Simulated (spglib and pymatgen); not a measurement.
**CaNiGeH: a form to analyse**

This cell was written in a non-standard basis with a shifted origin.

```yaml
crystal:
  lattice:
    - [0.00000, 0.00000, 7.80025]
    - [4.01626, -4.01626, 0.00000]
    - [4.01626, 0.00000, 7.80025]
  atoms:
    - { symbol: Ca, position: [0.64465, 0.35312, 0.79216] }
    - { symbol: Ca, position: [0.34179, 0.85312, 0.79216] }
    - { symbol: Ge, position: [0.83621, 0.85312, 0.79216] }
    - { symbol: Ge, position: [0.15023, 0.35312, 0.79216] }
    - { symbol: H, position: [0.99322, 0.85312, 0.29216] }
    - { symbol: H, position: [0.99322, 0.35312, 0.29216] }
    - { symbol: Ni, position: [0.49322, 0.85312, 0.29216] }
    - { symbol: Ni, position: [0.49322, 0.35312, 0.29216] }
```

Task: What is the symmetry of this crystal? Give space group, standard cell and sites.

Result: Tetragonal, point group 4/mmm, Pearson symbol tP8; the primitive cell holds 8 atoms. Sites, in one of the equivalent choices of origin:

Space group P4/nmm, origin choice 1 (No. 129); a = 4.0163 Å, b = 4.0163 Å, c = 7.8003 Å, α = 90.00°, β = 90.00°, γ = 90.00°

```csv
atom,site,symmetry,x,y,z
Ca,2c,4mm,0.5000,0.0000,0.1514
Ni,2b,-4m2,0.5000,0.5000,0.5000
Ge,2c,4mm,0.0000,0.5000,0.3430
H,2a,-4m2,0.0000,0.0000,0.0000
```

The structure is the DFT-relaxed one (GGA, GGA+U or r2SCAN) of Materials Project entry mp-1095188. By spglib and pymatgen, symprec 0.01 Å.
